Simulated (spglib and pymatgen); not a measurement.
Fe3BO6: one structure

This cell was written in a non-standard basis with a shifted origin.

```xyz
40
Lattice="-8.1449 -3.4896 -3.9169 1.9999 8.5557 -6.6818 0.2274 -3.9743 -2.0315" Properties=species:S:1:pos:R:3 pbc="T T T"
B     -2.2687    -1.2432    -2.4049
B     -1.2280     2.3224    -6.1099
B     -6.1938    -2.6849    -4.9398
B     -5.1531     0.8807    -8.6448
Fe     0.2174     0.1076    -5.8781
Fe    -6.4014    -0.3508   -10.6381
Fe    -4.5544    -0.6488    -4.4769
Fe    -1.9332     1.3449    -3.2297
Fe    -7.4119    -4.4445    -7.2031
Fe    -4.4964     2.7045   -11.0923
Fe    -5.4887    -1.7075    -7.8200
Fe    -2.8675     0.2862    -6.5728
Fe    -0.9255     5.4886    -6.6392
Fe    -3.5439     3.4449    -7.9119
Fe    -3.8780    -3.8075    -3.1377
Fe    -0.7931    -3.9860    -2.4431
O     -1.0031    -0.4254    -2.4472
O     -4.1252    -0.0699    -8.0860
O     -6.1234    -3.9716    -5.5834
O     -2.1647     4.8297    -7.9236
O     -2.1904     2.1283    -7.2538
O     -3.2572     3.3635    -9.8079
O      0.6630     4.6660    -7.2869
O     -6.9645    -2.8533    -8.1785
O     -7.2976    -6.3323    -6.3439
O     -6.4188     0.0628    -8.6025
O     -1.4987     1.1647    -5.2052
O     -3.2966    -0.2926    -2.9637
O     -6.0849     3.5272   -10.4446
O     -5.2292     2.1557    -7.9790
O     -0.3737     3.2556    -9.6640
O     -4.8209     0.9632   -10.0990
O     -5.9231    -1.5272    -5.8444
O     -1.2985     3.6090    -5.4662
O     -3.0576    -1.3198    -5.5394
O     -2.1926    -2.5182    -3.0707
O      0.1031     1.9955    -6.7373
O     -4.3643     0.9573    -5.5102
O     -0.2299    -1.4835    -4.9027
O     -5.2314    -2.4908    -3.7959
```

### Question
Reduce this cell to its standard setting and name the space group.

### Answer
Orthorhombic, point group mmm, Pearson symbol oP40; the primitive cell holds 40 atoms. Sites, in one of the equivalent choices of origin:

Space group Pnma (No. 62); a = 10.093 Å, b = 8.596 Å, c = 4.469 Å, α = 90.00°, β = 90.00°, γ = 90.00°

```tsv
atom	site	symmetry	x	y	z
Fe	4c	.m.	0.0888	0.7500	0.4831
Fe	8d	1	0.1291	0.0658	0.9768
B	4c	.m.	0.2169	0.2500	0.4104
O	4c	.m.	0.0816	0.2500	0.2751
O	8d	1	0.0357	0.5811	0.2355
O	4c	.m.	0.2182	0.2500	0.7327
O	8d	1	0.2850	0.1130	0.2664
```

Structure: Materials Project mp-22774, relaxed with DFT. Worked out with spglib and pymatgen to 0.01 Å.
